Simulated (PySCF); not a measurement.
Gas-phase reaction: GaCl + 3 F = GaF₃ + Cl

Method: PySCF energies plus ideal-gas RRHO corrections (1 bar). † marks an energy on the PBE0/def2-TZVP geometry and frequencies. MP2 and CCSD(T) freeze the core. Open shells (unrestricted): F (multiplicity 2, electronic degeneracy 6), Cl (multiplicity 2, electronic degeneracy 6); the rest are closed-shell singlets. Spin-orbit splitting is ignored; it lowers the true energy and changes the entropy of F, Cl. Ga: all electrons, no relativistic terms. MP2 isn't extrapolated to the basis-set limit; its ΔH°(298 K) is -984.0 kJ in def2-SVP and -1012.1 kJ in def2-TZVPP. CCSD(T) isn't extrapolated to the basis-set limit; its ΔH°(298 K) is -895.0 kJ in def2-SVP and -927.5 kJ in def2-TZVPP. The harmonic model lacks anharmonicity and excited electronic states, which grow with temperature; levels with a mode under 35 cm⁻¹ are left out.

ΔH° and ΔS° at 298 K: CCSD(T)/def2-SVP† -895 kJ, -261 J/K; M06-2X/def2-TZVP† -941 kJ, -261 J/K; MP2/def2-SVP† -984 kJ, -261 J/K; MP2/def2-TZVPP† -1012 kJ, -261 J/K.

Problem. With the heat capacities included, give log10 K (1 bar) at 800, 1400, 1800, 2000, 2500 K from CCSD(T)/def2-SVP†, M06-2X/def2-TZVP†, MP2/def2-SVP†, MP2/def2-TZVPP†.

Solution. 
```csv
T (K),CCSD(T)/def2-SVP†,M06-2X/def2-TZVP†,MP2/def2-SVP†,MP2/def2-TZVPP†
800,44.7,47.7,50.5,52.4
1400,19.6,21.4,23.0,24.0
1800,12.2,13.6,14.8,15.6
2000,9.6,10.8,12.0,12.7
2500,5.0,5.9,6.8,7.4
```
